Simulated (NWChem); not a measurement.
Species: C$_{3}$H$_{5}$B; SMILES CBC#C

```xyz
9

B     -0.6016     0.5627    -0.0082
C     -0.1472    -0.8884    -0.0018
C      0.2175    -2.0530     0.0012
H      0.5358    -3.0805     0.0038
H     -1.7955     0.7726     0.0144
C      0.3883     1.7707    -0.0127
H      0.2681     2.2959     0.9543
H      0.0917     2.5137    -0.7722
H      1.4483     1.5129    -0.1381
```
Atoms are numbered in this order, from 1.

All runs: NWChem. Pople sets run with spherical d functions. Coordinates come from a PBE0/def2-SVP optimisation. GIAO values for the isolated, static molecule; σ is the absolute isotropic shielding, δ = σ(reference) − σ with the isolated reference molecule computed at the same levels (11B: boron trifluoride, 13C: tetramethylsilane, 1H: tetramethylsilane).

```csv
level,δ B1 (ppm),δ C2 (ppm),δ C3 (ppm),δ H4 (ppm),δ H5 (ppm),δ C6 (ppm),δ H7 (rotor mean) (ppm)
"LDA (Slater exchange, VWN5)/pcSseg-1",67.3,111.6,142.3,5.19,7.10,21.1,1.34
Hartree-Fock/6-31G*,55.8,72.7,126.2,5.29,6.56,11.7,0.95
BHandHLYP/pcSseg-1,59.0,93.3,133.8,4.95,6.37,15.3,1.09
KT2/pcSseg-1,55.4,___,___,___,6.60,___,___
```

Q: What belongs in the gaps?

A: 
- KT2/pcSseg-1, δ C2 (ppm): 96.4
- KT2/pcSseg-1, δ C3 (ppm): 123.5
- KT2/pcSseg-1, δ H4 (ppm): 5.25
- KT2/pcSseg-1, δ C6 (ppm): 18.0
- KT2/pcSseg-1, δ H7 (rotor mean) (ppm): 1.19
